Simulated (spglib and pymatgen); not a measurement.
## ZrAl₅Cu₇ in Imm2

Space group Imm2 (No. 44); a = 4.870 Å, b = 8.462 Å, c = 8.518 Å, α = β = γ = 90.00°

```csv
atom,site,symmetry,x,y,z
Zr,2b,mm2,0.5000,0.0000,0.4957
Al,2b,mm2,0.5000,0.0000,0.1569
Al,2b,mm2,0.0000,0.5000,0.3477
Al,4d,m..,0.0000,0.1565,0.0053
Al,2a,mm2,0.0000,0.0000,0.6953
Cu,8e,1,0.2506,0.2519,0.2517
Cu,2a,mm2,0.0000,0.0000,0.2881
Cu,4d,m..,0.0000,0.2236,0.4982
```

Question: Expand the sites to the full conventional cell.

Answer: 26 atoms, in fractional coordinates:

| atom | x | y | z |
|---|---|---|---|
| Zr | 0.0000 | 0.5000 | 0.9957 |
| Zr | 0.5000 | 0.0000 | 0.4957 |
| Al | 0.0000 | 0.5000 | 0.6569 |
| Al | 0.5000 | 0.0000 | 0.1569 |
| Al | 0.0000 | 0.5000 | 0.3477 |
| Al | 0.5000 | 0.0000 | 0.8477 |
| Al | 0.0000 | 0.1565 | 0.0053 |
| Al | 0.0000 | 0.8435 | 0.0053 |
| Al | 0.5000 | 0.3435 | 0.5053 |
| Al | 0.5000 | 0.6565 | 0.5053 |
| Al | 0.0000 | 0.0000 | 0.6953 |
| Al | 0.5000 | 0.5000 | 0.1953 |
| Cu | 0.2494 | 0.2481 | 0.7517 |
| Cu | 0.2494 | 0.7519 | 0.7517 |
| Cu | 0.2506 | 0.2519 | 0.2517 |
| Cu | 0.2506 | 0.7481 | 0.2517 |
| Cu | 0.7494 | 0.2519 | 0.2517 |
| Cu | 0.7494 | 0.7481 | 0.2517 |
| Cu | 0.7506 | 0.2481 | 0.7517 |
| Cu | 0.7506 | 0.7519 | 0.7517 |
| Cu | 0.0000 | 0.0000 | 0.2881 |
| Cu | 0.5000 | 0.5000 | 0.7881 |
| Cu | 0.0000 | 0.2236 | 0.4982 |
| Cu | 0.0000 | 0.7764 | 0.4982 |
| Cu | 0.5000 | 0.2764 | 0.9982 |
| Cu | 0.5000 | 0.7236 | 0.9982 |

Coordinates from mp-1215338 of the Materials Project (computed, not measured). Worked out with spglib and pymatgen to 0.01 Å.
